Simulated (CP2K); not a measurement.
CP2K 2026.2, DFT, PBE, Gaussian and plane waves, DZVP-MOLOPT bases, GTH-PBE potentials: P, supercell, atoms displaced (from the phase in space group 6, mp-1094075) (P10), 10 atoms. Basis and mesh were picked for this test and aren't claimed converged.

```yaml
cell: 5.64, 19.63, 6.33 Å; 90, 104.7, 90°
distance_to_the_nearest_atom: 2.12 to 2.19 Å
task: scf
basis: P=DZVP-MOLOPT-SR-GTH-q5
GLOBAL/RUN_TYPE: ENERGY_FORCE
GLOBAL/PRINT_LEVEL: LOW
QS/METHOD: GPW
QS/EPS_DEFAULT: 1e-12
MGRID/CUTOFF: 280 Ry
MGRID/REL_CUTOFF: 50 Ry
SCF/SCF_GUESS: ATOMIC
SCF/EPS_SCF: 1e-06
SCF/MAX_SCF: 150
SCF/DIAGONALIZATION/ALGORITHM: STANDARD
SCF/ADDED_MOS: 6
SCF/SMEAR/METHOD: FERMI_DIRAC
SCF/SMEAR/ELECTRONIC_TEMPERATURE: [K] 300
KPOINTS/SCHEME: MONKHORST-PACK 4 1 4
KPOINTS/GAMMA_CENTERED: T
GLOBAL/PREFERRED_DIAG_LIBRARY: ELPA (default)
MGRID/NGRIDS: 4 (default)
basis_functions: 130
```

One run each.

All on 2 ranks. Base settings, kept where nothing else is said: SCF/MIXING/METHOD = BROYDEN_MIXING, SCF/MIXING/ALPHA = 0.4, SCF/MIXING/NBUFFER = 8, SCF/MIXING/NSKIP = 0 (default), SCF/MIXING/BETA = 0.5 (default). The settings tried:
- SCF/MIXING/BETA = 2.5
- SCF/MIXING/ALPHA = 0.2
- SCF/MIXING/NBUFFER = 20
- the base settings
- SCF/MIXING/NBUFFER = 2
- SCF/MIXING/METHOD = PULAY_MIXING
- SCF/MIXING/ALPHA = 0.1
- SCF/MIXING/ALPHA = 0.05
- SCF/MIXING/NBUFFER = 4
- SCF/MIXING/NSKIP = 2
- SCF/MIXING/BETA = 1
- SCF/MIXING/BETA = 0.25
- SCF/MIXING/ALPHA = 0.3
- SCF/MIXING/METHOD = DIRECT_P_MIXING, SCF/MIXING/NBUFFER = not set

### Question
Which settings need the fewest SCF steps, which the most, and do any fail to converge?

### Answer
Fewest SCF steps: SCF/MIXING/BETA = 0.25 (15). Most among those that reach the base run's result: SCF/MIXING/ALPHA = 0.05 (36). No convergence: SCF/MIXING/METHOD = DIRECT_P_MIXING, SCF/MIXING/NBUFFER = not set (not converged within MAX_SCF = 150).

```json
[
 {"setting": "SCF/MIXING/BETA = 0.25", "SCF steps": "15", "end": "converged"},
 {"setting": "SCF/MIXING/BETA = 1", "SCF steps": "19", "end": "converged"},
 {"setting": "SCF/MIXING/METHOD = PULAY_MIXING", "SCF steps": "19", "end": "converged"},
 {"setting": "the base settings", "SCF steps": "20", "end": "converged"},
 {"setting": "SCF/MIXING/NBUFFER = 20", "SCF steps": "20", "end": "converged"},
 {"setting": "SCF/MIXING/NSKIP = 2", "SCF steps": "20", "end": "converged"},
 {"setting": "SCF/MIXING/ALPHA = 0.2", "SCF steps": "22", "end": "converged"},
 {"setting": "SCF/MIXING/ALPHA = 0.3", "SCF steps": "22", "end": "converged"},
 {"setting": "SCF/MIXING/NBUFFER = 4", "SCF steps": "22", "end": "converged"},
 {"setting": "SCF/MIXING/BETA = 2.5", "SCF steps": "22", "end": "converged"},
 {"setting": "SCF/MIXING/NBUFFER = 2", "SCF steps": "25", "end": "converged"},
 {"setting": "SCF/MIXING/ALPHA = 0.1", "SCF steps": "30", "end": "converged"},
 {"setting": "SCF/MIXING/ALPHA = 0.05", "SCF steps": "36", "end": "converged"},
 {"setting": "SCF/MIXING/METHOD = DIRECT_P_MIXING, SCF/MIXING/NBUFFER = not set", "SCF steps": "150", "end": "not converged"}
]
```
